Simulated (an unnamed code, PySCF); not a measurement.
This PySCF input computes a r2SCAN/def2-TZVPD energy:

```python
from pyscf import gto, scf, dft

mol = gto.M(
    atom='''
    Si   -0.00000000   -0.00000000   -0.63346213
    F     0.00000000    0.00000000    0.98538554
    ''',
    basis='def2-tzvpd',
    charge=0,
    spin=1,
    symmetry='C2v',
    verbose=4,
)

mf = dft.UKS(mol, xc='r2scan').density_fit(auxbasis='def2-universal-jkfit')
mf.grids.level = 4
mf.conv_tol = 1e-9
mf.max_cycle = 100
mf.max_memory = 1500
mf.kernel()
if not mf.converged:
    mf = mf.newton()
    mf.kernel(mf.make_rdm1())
mf.analyze()
```

Problem. Write an input for the same energy in the unnamed code and say what it gives.

Solution. 
Input for the unnamed code:
```yaml
crystal:
  periodic: [false, false, false]
  atoms:
    - {symbol: Si, position_ang: [-0.00000000, -0.00000000, -0.63346213]}
    - {symbol: F, position_ang: [0.00000000, 0.00000000, 0.98538554]}
basis:
  gaussian:
    orbitals: def2-TZVPD
hamiltonian:
  xc: {name: r2SCAN}
magnetization: {spin_polarized: true, initial_magnetization: 1}
output: {forces: true}
```
It gives -389.29344 Eh, and PySCF -389.29349 Eh, a difference of 0.05 mEh, from the treatment of integrals and grids.
